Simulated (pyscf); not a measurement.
Single points on ωB97X-D3(BJ)/def2-SVP structures (PySCF, gas phase).

Question: Estimate by transition-state theory the rate constant of `[CH4]` + `[CH3][Ga]([CH3])[NH2]` → `[CH3][Ga]([CH3])[CH3]` + `[NH3]` (singlet surface; C–H, Ga–N broken, C–Ga, H–N formed) at 600 K, with ωB97M-D3(BJ)/def2-TZVP energies (ideal gas, 1 atm, RRHO with modes under 100 cm⁻¹ raised to 100, one conformer, R ln 2 for chiral ones without a mode under 150 cm⁻¹; no tunnelling).

Answer: The electronic barrier is 33.7 kcal/mol and the thermal terms add +17.1, so ΔG‡ = 50.8 kcal/mol. With k_BT/h = 1.25e+13 s⁻¹ and RT = 1.192 kcal/mol, and a volume of 8.18e-20 cm³ per molecule at 1 atm, k = 3.3e-25 cm³ molecule⁻¹ s⁻¹. Wigner's tunnelling factor for 1563i cm⁻¹ would be 1.59, likely too low at so high a frequency. A shift of 1 kcal/mol in the barrier changes k by a factor 2.3. On the product side the descent ends in an adduct with a Ga–N contact (not fully relaxed), 20.6 kcal/mol under the separated species and 36.6 kcal/mol under the saddle at ωB97X-D3(BJ)/def2-TZVP. What is counted as broken (Ga–N) persists as a longer contact in the product adduct; parting that adduct is a step of its own. This is the saddle that the search found; another between the same sides may lie lower. Elements up to Kr have no core potential and no relativistic terms here.
